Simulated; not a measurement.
H3NSi, SMILES `N[SiH]` (lower singlet) (charge 0, multiplicity 1). This singlet lies 1.81 eV below the relaxed triplet at the level composite: frozen-core CCSD(T) with HF/cc-pVQZ and the correlation energy extrapolated as X^-3 from cc-pVTZ and cc-pVQZ, plus CCSDT(Q) minus CCSD(T) in cc-pVDZ // PBE0-D3(BJ)/def2-TZVP.

Calculation: frozen-core fic-MRCISD+Q@CASSCF(12e,11o)/cc-pVTZ // PBE0-D3(BJ)/def2-TZVP.

Input for the program:
```yaml
crystal:
  periodic: [false, false, false]
  atoms:
    - { symbol: N, position_ang: [-0.562261, -0.040533, 0.002662] }
    - { symbol: Si, position_ang: [0.950057, -0.825768, 0.1002] }
    - { symbol: H, position_ang: [-1.429228, -0.552138, 0.058907] }
    - { symbol: H, position_ang: [-0.713716, 0.949205, -0.113247] }
    - { symbol: H, position_ang: [1.755149, 0.469233, -0.048522] }
basis:
  gaussian: { orbitals: cc-pVTZ }
correlation:
  method: fic_mrcisd_q
  active_space:
    window: { electrons: 12, orbitals: 11 }
    shells:
      - { species: H, l: s, shell: 1 }
      - { species: N, l: p, shell: 2 }
      - { species: N, l: s, shell: 2 }
      - { species: Si, l: p, shell: 3 }
      - { species: Si, l: s, shell: 3 }
```

Output:

```
Functional definition: HF
1367 factors; integrals over basis functions are off by at most 1.6e-7 eV
mean field evaluation 1: about -9389.7835 eV, gradient 3.2e1 eV
mean field evaluation 2: about -9389.7895 eV, gradient 3.2e1 eV
mean field evaluation 4: about -9391.8877 eV, gradient 2.4e0 eV
mean field evaluation 8: about -9391.9139 eV, gradient 9.2e-2 eV
mean field -9391.91401766 eV, -345.1464740810 hartree, gradient 4.4e-6 eV, S^2 0.000000; 0 other end points of the search recorded, 0 dependent functions left out
reference -9391.91401766 eV, -345.1464740810 hartree; 12, 12 occupied and 94, 94 virtual orbitals, 1367 factors
state -9395.41058571 eV, -345.2749705870 hartree
contracted CI cycle   1: correlation 0.00000000 eV, 0.0000000000 hartree, residual 2.59e1 eV
contracted CI cycle   2: correlation -5.57858636 eV, -0.2050092676 hartree, residual 4.89e0 eV
contracted CI cycle   3: correlation -5.80948482 eV, -0.2134946292 hartree, residual 1.40e0 eV
contracted CI cycle   4: correlation -5.83226401 eV, -0.2143317491 hartree, residual 5.37e-1 eV
contracted CI cycle   5: correlation -5.83519803 eV, -0.2144395725 hartree, residual 2.09e-1 eV
contracted CI cycle   6: correlation -5.83564143 eV, -0.2144558669 hartree, residual 8.51e-2 eV
contracted CI cycle   7: correlation -5.83570901 eV, -0.2144583506 hartree, residual 3.45e-2 eV
contracted CI cycle   8: correlation -5.83571928 eV, -0.2144587280 hartree, residual 1.22e-2 eV
contracted CI cycle   9: correlation -5.83572062 eV, -0.2144587774 hartree, residual 4.16e-3 eV
contracted CI cycle  10: correlation -5.83572078 eV, -0.2144587832 hartree, residual 1.44e-3 eV
state -9395.41058571 eV, -345.2749705870 hartree; corrected -9401.72364013 eV, -345.5069710577 hartree
Total energy: -9401.72364013 eV, -345.5069710577 hartree
Checks for a lower state left out: starts, orbital_swaps
```
